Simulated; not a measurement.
System: Sr3Ti2SnO9 (perovskite [001] superlattice) (P4/mmm).

The structure was built from a prototype and need not be the compound's stable phase.

```xyz
15
Lattice="3.9155 0.0000 0.0000 0.0000 3.9155 0.0000 0.0000 0.0000 11.7118" Properties=species:S:1:pos:R:3 pbc="T T T"
Sr    0.0000    0.0000    0.9382
O     1.9577    1.9577    0.9528
Sn    1.9577    1.9577    2.9950
O     1.9577    0.0000    2.9950
O     0.0000    1.9577    2.9950
Sr    0.0000    0.0000    5.0518
O     1.9577    1.9577    5.0373
Ti    1.9577    1.9577    6.9385
O     1.9577    0.0000    6.9464
O     0.0000    1.9577    6.9464
Sr    0.0000    0.0000    8.8509
O     1.9577    1.9577    8.8509
Ti    1.9577    1.9577   10.7634
O     1.9577    0.0000   10.7554
O     0.0000    1.9577   10.7554
```

The structure was relaxed with LDA. The runs that relaxed it are not among those shown.

Gaps computed with an electronic-structure code without a self-energy: LDA 1.89 eV.

Estimate the G0W0@LDA gap with 4×4×2 mesh, 348 empty bands, screening to 90 eV, PAW set soft_1 files.

About 3.74 eV: on its mesh the run moves the gap from 1.89 eV by +1.85 eV. A band edge moves to another state on the way. Bands and cutoff are finite, so the gap is not at the basis limit. The miss can reach some tenths of an eV and take either sign; the mesh is an error of its own. The 4×4×2 mesh is coarse for this cell (its supercell is 16 Å along the shortest edge). The RPA ε∞ on it, from the LDA start, is 5.23 and 5.61; such meshes misread the long-range screening, most where the gap is narrow. The many-body steps are scalar-relativistic: spin-orbit coupling is not in them.

Wall times in the study that this comes from, which may hold more runs than are used here (LDA, Sr3Ti2SnO9, 15 atoms, cutoff 420 eV), all on 4 threads of Arm Neoverse V1, shared host:

| run | k-mesh | empty bands | screening cutoff | frequencies | wall time |
| --- | --- | --- | --- | --- | --- |
| SCF and bands | 6×6×2 | – | – | – | 17 s |
| G0W0 | 4×4×2 | 348 | 90 eV | contour deformation | 4.7 min |

[Paths, hosts, dates, memory and timing lines, banners, echoed tables and standing remarks are left out of the program output.]

[Logs are printed without paths, hosts, clocks, repeated set-up lines and the standing remarks that a program may print on its own settings, such as how far it seeks lower states.]

[Runs of the session that timed out or met a known fault of the program may be left out.]

[Cells called generated may have been cut or substituted from an entry of the Crystallography Open Database or the Materials Project.]

[Hosts, paths, dates, database ids (printed as entryN), source tags and the programs' standing remarks are cut or masked in the printed files.]
